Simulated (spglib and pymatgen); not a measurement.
```cif
data_Ba6Dy2Ir2O18Ru2
_chemical_formula_sum 'Ba6 Dy2 Ru2 Ir2 O18'
_space_group_name_H-M_alt 'P63mc'
_space_group_IT_number 186
_space_group_name_Hall 'P 6c -2c'
_cell_length_a 5.94866
_cell_length_b 5.94866
_cell_length_c 14.73417
_cell_angle_alpha 90.000
_cell_angle_beta 90.000
_cell_angle_gamma 120.000
loop_
_atom_site_label
_atom_site_type_symbol
_atom_site_symmetry_multiplicity
_atom_site_Wyckoff_symbol
_atom_site_fract_x
_atom_site_fract_y
_atom_site_fract_z
_atom_site_occupancy
Ba1 Ba 2 a 0.00000 0.00000 0.24980 1
Ba2 Ba 2 b 0.66667 0.33333 0.40440 1
Ba3 Ba 2 b 0.66667 0.33333 0.09650 1
Dy1 Dy 2 a 0.00000 0.00000 0.00120 1
Ru1 Ru 2 b 0.33333 0.66667 0.33670 1
Ir1 Ir 2 b 0.33333 0.66667 0.16480 1
O1 O 6 c 0.01880 0.50940 0.25070 1
O2 O 6 c 0.17570 0.35140 0.41070 1
O3 O 6 c 0.17520 0.35040 0.08760 1
```

Compute the powder pattern for Cu Kα radiation (λ = 1.54184 Å).

Simulated powder pattern, Cu Kα, λ = 1.54184 Å (kinematic, ideal powder, no thermal factors, no anomalous dispersion; the 30 strongest lines at most, above 1 %, up to 2θ = 90°):

| 2θ (°) | d (Å) | I/Imax (%) | hkl |
|---|---|---|---|
| 18.24 | 4.863 | 15 | (1 0 -1 1) |
| 21.04 | 4.222 | 5.0 | (1 0 -1 2) |
| 25.05 | 3.555 | 18 | (1 0 -1 3) |
| 29.82 | 2.996 | 65 | (1 0 -1 4) |
| 30.04 | 2.974 | 100 | (1 1 -2 0) |
| 35.08 | 2.558 | 13 | (1 0 -1 5) |
| 39.50 | 2.281 | 14 | (2 0 -2 3) |
| 42.84 | 2.111 | 36 | (2 0 -2 4) |
| 46.61 | 1.949 | 14 | (1 0 -1 7) |
| 46.85 | 1.939 | 7.6 | (2 0 -2 5) |
| 50.42 | 1.810 | 5.9 | (2 1 -3 3) |
| 52.79 | 1.734 | 6.6 | (1 0 -1 8) |
| 53.21 | 1.721 | 25 | (2 1 -3 4) |
| 53.35 | 1.717 | 20 | (3 0 -3 0) |
| 56.46 | 1.630 | 11 | (2 0 -2 7) |
| 56.66 | 1.625 | 7.1 | (2 1 -3 5) |
| 61.94 | 1.498 | 5.9 | (2 0 -2 8) |
| 62.45 | 1.487 | 18 | (2 2 -4 0) |
| 65.28 | 1.429 | 11 | (2 1 -3 7) |
| 70.36 | 1.338 | 5.6 | (2 1 -3 8) |
| 70.72 | 1.332 | 11 | (3 1 -4 4) |
| 73.69 | 1.286 | 3.1 | (3 1 -4 5) |
| 78.71 | 1.216 | 5.6 | (4 0 -4 4) |
| 81.40 | 1.182 | 5.8 | (3 1 -4 7) |
| 85.57 | 1.135 | 8.2 | (1 1 -2 12) |
| 86.14 | 1.129 | 3.5 | (3 1 -4 8) |
| 86.48 | 1.125 | 7.1 | (3 2 -5 4) |
| 86.59 | 1.124 | 11 | (4 1 -5 0) |
| 88.62 | 1.104 | 3.2 | (2 1 -3 11) |
| 89.13 | 1.099 | 3.1 | (4 0 -4 7) |

The structure is the DFT-relaxed one (GGA, GGA+U or r2SCAN) of Materials Project entry mp-1228297. (spglib and pymatgen; tolerance 0.01 Å.)
